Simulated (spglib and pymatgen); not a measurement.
Space group I4/mmm (No. 139); a = b = 4.0769 Å, c = 15.6819 Å, α = β = γ = 90.00°

| atom | site | symmetry | x | y | z |
|---|---|---|---|---|---|
| Sm | 4e | 4mm | 0.0000 | 0.0000 | 0.3257 |
| Ti | 4c | mmm. | 0.0000 | 0.5000 | 0.0000 |
| Ge | 4e | 4mm | 0.0000 | 0.0000 | 0.1192 |

### Question
How many optical modes are there at Γ, of which symmetry, and which show in IR and Raman spectra?

### Answer
Point group 4/mmm, 6 atoms in the primitive cell, 18 modes. Γ = 2A1g + 2Eg + 3A2u + B2u + 4Eu. Acoustic: A2u + Eu. IR active: 2A2u + 3Eu. Raman active: 2A1g + 2Eg. Silent: B2u. (Labels as in phonopy's character tables, standard setting.)

Structure: Materials Project mp-10454, relaxed with DFT. Worked out with spglib and pymatgen to 0.01 Å.
